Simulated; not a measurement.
Potential energy curve for Mo(Cp)2(H)2, C₁₀H₁₂Mo, singlet. The Mo1–H23 bond (Mo1 also carries C, C, C, C, C, C, C, C, C, C, H; H23 carries nothing else) is varied alone, starting from the PBE0/def2-SVP, def2 effective core potentials past Kr optimised geometry. Each curve is given relative to its own lowest point near equilibrium.

```csv
R / Å,A,B,C
1.38,22.1,24.2,24.2
1.48,8.3,9.8,9.8
1.59,1.4,2.1,2.1
1.64,0.2,0.6,0.6
1.68,0.0,0.1,0.1
1.71,0.2,0.0,0.0
1.78,1.5,0.8,0.8
1.89,5.6,4.0,4.0
2.01,11.7,9.1,9.1
2.24,25.4,20.9,20.9
2.44,37.4,31.2,31.2
2.74,52.7,45.0,45.0
3.09,62.2,56.9,57.8
3.55,67.4,64.8,69.8
4.12,69.2,68.9,79.1
4.81,69.6,70.8,85.5
```

Energies in kcal/mol.

Question: Assign the columns to these levels of theory: restricted BLYP/def2-SVP, def2 effective core potentials past Kr; unrestricted BLYP/def2-SVP, def2 effective core potentials past Kr run with an electronic-structure code; the program with unrestricted PBE0/def2-SVP, def2 effective core potentials past Kr.

Answer: A is UKS-PBE0; B is UKS-BLYP; C is RKS-BLYP.

The unrestricted determinant behind UKS-PBE0 is spin-contaminated at 2.74 to 4.81 Å (<S²> up to 1.0, against 0.00 for a pure singlet). The restricted form behind RKS-BLYP keeps the bonding electrons paired and can't separate into open-shell fragments. The unrestricted determinant behind UKS-BLYP is spin-contaminated at 3.09 to 4.81 Å (<S²> up to 0.9, against 0.00 for a pure singlet).
